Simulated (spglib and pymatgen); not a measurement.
# NaVN2: a form to analyse

An unreduced description of a crystal follows.

```
CELL_PARAMETERS angstrom
     -2.90845    -5.89170    -6.80068
      5.81690     0.00000    -6.80068
      5.81690     0.00000     0.00000
ATOMIC_POSITIONS crystal
  N  0.15807 0.44277 0.54701
  N  0.59803 0.87135 0.58841
  N  0.70987 0.39097 0.37471
  N  0.26991 0.69947 0.09623
  N  0.70987 0.39097 0.87471
  N  0.59803 0.13427 0.82549
  N  0.26991 0.96239 0.33331
  N  0.15807 0.44277 0.04701
  Na 0.78767 0.63369 0.42089
  Na 0.08027 0.20005 0.50083
  Na 0.08027 0.84109 0.35979
  Na 0.78767 0.99265 0.56193
  V  0.57553 0.41927 0.52924
  V  0.29241 0.41447 0.39248
  V  0.29241 0.20239 0.10456
  V  0.57553 0.63135 0.81716
```

Problem. Reduce this cell to its standard setting and name the space group.

Solution. Orthorhombic, point group mmm, Pearson symbol oS32; the primitive cell holds 16 atoms. Sites, in one of the equivalent choices of origin:

Space group Cmce (No. 64); a = 5.817 Å, b = 11.783 Å, c = 6.801 Å, α = 90.00°, β = 90.00°, γ = 90.00°

```csv
atom,site,symmetry,x,y,z
Na,8f,m..,0.0000,0.3231,0.0705
V,8f,m..,0.0000,0.0708,0.1440
N,8f,m..,0.0000,0.4180,0.3815
N,8e,.2.,0.2500,0.1379,0.2500
```

Structure: Materials Project mp-1029711, relaxed with DFT. (spglib and pymatgen; tolerance 0.01 Å.)
